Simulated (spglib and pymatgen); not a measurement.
# CaSbPd in Pnma

Space group Pnma (No. 62); a = 7.428 Å, b = 4.623 Å, c = 7.942 Å, α = β = γ = 90.00°

```json
[
 {"atom": "Ca", "site": "4c", "symmetry": ".m.", "x": "0.0050", "y": "0.7500", "z": "0.2980"},
 {"atom": "Sb", "site": "4c", "symmetry": ".m.", "x": "0.3007", "y": "0.2500", "z": "0.4059"},
 {"atom": "Pd", "site": "4c", "symmetry": ".m.", "x": "0.1826", "y": "0.2500", "z": "0.0805"}
]
```

All Ca atoms are moved by 0.15 Å along [110], the rest is kept.

Which space group has the crystal after this change?

Monoclinic, point group m (order 2, from 8), Pearson symbol mP12. Geometry alone; nothing is said of energy. Sites in one of the equivalent settings:

Space group Pc (No. 7); a = 4.6227 Å, b = 7.9421 Å, c = 7.4278 Å, α = 90.00°, β = 90.00°, γ = 90.00°

| atom | site | symmetry | x | y | z |
|---|---|---|---|---|---|
| Ca | 2a | 1 | 0.7329 | 0.5480 | 0.4878 |
| Ca | 2a | 1 | 0.2329 | 0.0480 | 0.9779 |
| Sb | 2a | 1 | 0.7500 | 0.1559 | 0.6993 |
| Sb | 2a | 1 | 0.2500 | 0.3441 | 0.3007 |
| Pd | 2a | 1 | 0.7500 | 0.1695 | 0.3174 |
| Pd | 2a | 1 | 0.2500 | 0.6695 | 0.1826 |

Coordinates from mp-1213959 of the Materials Project (computed, not measured). Worked out with spglib and pymatgen to 0.01 Å.
